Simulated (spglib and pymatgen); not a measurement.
The cell below is in an arbitrary setting: basis, origin, orientation and order of atoms are not standard.

```
CELL_PARAMETERS angstrom
      5.40541     2.90827     0.00000
      0.00000     5.81654     0.00000
     -1.86264     0.00000     4.48441
ATOMIC_POSITIONS crystal
  Ag 0.73558 0.62108 0.14519
  Ag 0.73558 0.12108 0.64519
  F  0.49348 0.36173 0.81559
  F  0.45268 0.11520 0.31711
  F  0.97768 0.61963 0.97479
  F  0.97768 0.88043 0.47479
  F  0.01848 0.33230 0.47327
  F  0.49348 0.62253 0.31559
  F  0.45268 0.90986 0.81711
  F  0.01848 0.12696 0.97327
  Li 0.23558 0.94799 0.39519
  Li 0.23558 0.29417 0.89519
```

Problem. Find the space group, the conventional cell and the occupied Wyckoff positions.

Solution. Monoclinic, point group 2/m, Pearson symbol mS24; the primitive cell holds 12 atoms. Sites, in one of the equivalent choices of origin:

Space group C2/c (No. 15); a = 10.8108 Å, b = 5.8165 Å, c = 4.8559 Å, α = γ = 90.00°, β = 112.56°

```csv
atom,site,symmetry,x,y,z
Li,4e,2,0.0000,0.1731,0.7500
Ag,4d,-1,0.2500,0.2500,0.5000
F,8f,1,0.3710,0.1304,0.3296
F,8f,1,0.1086,0.1027,0.1719
```

The structure is the DFT-relaxed one (GGA, GGA+U or r2SCAN) of Materials Project entry mp-765559. Analysis: spglib and pymatgen, 0.01 Å.
